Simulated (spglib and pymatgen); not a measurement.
## HfPd3: one structure

The cell below is in an arbitrary setting: basis, origin, orientation and order of atoms are not standard.

```
CELL_PARAMETERS angstrom
     -3.97857     0.00000     3.97857
      3.97857     3.97857     0.00000
      0.00000     3.97857     0.00000
ATOMIC_POSITIONS crystal
  Hf 0.10409 0.91311 0.76398
  Pd 0.60409 0.91311 0.76398
  Pd 0.10409 0.41311 0.76398
  Pd 0.60409 0.41311 0.76398
```

Question: What is the symmetry of this crystal? Give space group, standard cell and sites.

Answer: Cubic, point group m-3m, Pearson symbol cP4, Cu3Au type structure; the primitive cell holds 4 atoms. Sites, in one of the equivalent choices of origin:

Space group Pm-3m (No. 221); a = b = c = 3.9786 Å, α = β = γ = 90.00°

```tsv
atom	site	symmetry	x	y	z
Hf	1a	m-3m	0.0000	0.0000	0.0000
Pd	3c	4/mm.m	0.0000	0.5000	0.5000
```

Coordinates from mp-1007656 of the Materials Project (computed, not measured). (spglib and pymatgen; tolerance 0.01 Å.)
